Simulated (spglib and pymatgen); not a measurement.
Space group Fm-3m (No. 225); a = 11.1212 Å, b = 11.1212 Å, c = 11.1212 Å, α = 90.00°, β = 90.00°, γ = 90.00°

| atom | site | symmetry | x | y | z |
|---|---|---|---|---|---|
| Rb | 8c | -43m | 0.2500 | 0.2500 | 0.2500 |
| Sc | 4a | m-3m | 0.0000 | 0.0000 | 0.0000 |
| Tl | 4b | m-3m | 0.5000 | 0.5000 | 0.5000 |
| Cl | 24e | 4m.m | 0.0000 | 0.0000 | 0.2247 |

Task: Generate every atomic position in the conventional cell.

Result: 40 atoms, in fractional coordinates:

```json
[
 {"atom": "Rb", "x": "0.2500", "y": "0.2500", "z": "0.2500"},
 {"atom": "Rb", "x": "0.2500", "y": "0.2500", "z": "0.7500"},
 {"atom": "Rb", "x": "0.2500", "y": "0.7500", "z": "0.2500"},
 {"atom": "Rb", "x": "0.2500", "y": "0.7500", "z": "0.7500"},
 {"atom": "Rb", "x": "0.7500", "y": "0.2500", "z": "0.2500"},
 {"atom": "Rb", "x": "0.7500", "y": "0.2500", "z": "0.7500"},
 {"atom": "Rb", "x": "0.7500", "y": "0.7500", "z": "0.2500"},
 {"atom": "Rb", "x": "0.7500", "y": "0.7500", "z": "0.7500"},
 {"atom": "Sc", "x": "0.0000", "y": "0.0000", "z": "0.0000"},
 {"atom": "Sc", "x": "0.0000", "y": "0.5000", "z": "0.5000"},
 {"atom": "Sc", "x": "0.5000", "y": "0.0000", "z": "0.5000"},
 {"atom": "Sc", "x": "0.5000", "y": "0.5000", "z": "0.0000"},
 {"atom": "Tl", "x": "0.0000", "y": "0.0000", "z": "0.5000"},
 {"atom": "Tl", "x": "0.0000", "y": "0.5000", "z": "0.0000"},
 {"atom": "Tl", "x": "0.5000", "y": "0.0000", "z": "0.0000"},
 {"atom": "Tl", "x": "0.5000", "y": "0.5000", "z": "0.5000"},
 {"atom": "Cl", "x": "0.0000", "y": "0.0000", "z": "0.2247"},
 {"atom": "Cl", "x": "0.0000", "y": "0.0000", "z": "0.7753"},
 {"atom": "Cl", "x": "0.0000", "y": "0.2247", "z": "0.0000"},
 {"atom": "Cl", "x": "0.0000", "y": "0.2753", "z": "0.5000"},
 {"atom": "Cl", "x": "0.0000", "y": "0.5000", "z": "0.2753"},
 {"atom": "Cl", "x": "0.0000", "y": "0.5000", "z": "0.7247"},
 {"atom": "Cl", "x": "0.0000", "y": "0.7247", "z": "0.5000"},
 {"atom": "Cl", "x": "0.0000", "y": "0.7753", "z": "0.0000"},
 {"atom": "Cl", "x": "0.2247", "y": "0.0000", "z": "0.0000"},
 {"atom": "Cl", "x": "0.2247", "y": "0.5000", "z": "0.5000"},
 {"atom": "Cl", "x": "0.2753", "y": "0.0000", "z": "0.5000"},
 {"atom": "Cl", "x": "0.2753", "y": "0.5000", "z": "0.0000"},
 {"atom": "Cl", "x": "0.5000", "y": "0.0000", "z": "0.2753"},
 {"atom": "Cl", "x": "0.5000", "y": "0.0000", "z": "0.7247"},
 {"atom": "Cl", "x": "0.5000", "y": "0.2247", "z": "0.5000"},
 {"atom": "Cl", "x": "0.5000", "y": "0.2753", "z": "0.0000"},
 {"atom": "Cl", "x": "0.5000", "y": "0.5000", "z": "0.2247"},
 {"atom": "Cl", "x": "0.5000", "y": "0.5000", "z": "0.7753"},
 {"atom": "Cl", "x": "0.5000", "y": "0.7247", "z": "0.0000"},
 {"atom": "Cl", "x": "0.5000", "y": "0.7753", "z": "0.5000"},
 {"atom": "Cl", "x": "0.7247", "y": "0.0000", "z": "0.5000"},
 {"atom": "Cl", "x": "0.7247", "y": "0.5000", "z": "0.0000"},
 {"atom": "Cl", "x": "0.7753", "y": "0.0000", "z": "0.0000"},
 {"atom": "Cl", "x": "0.7753", "y": "0.5000", "z": "0.5000"}
]
```

Coordinates from mp-1114003 of the Materials Project (computed, not measured). Worked out with spglib and pymatgen to 0.01 Å.
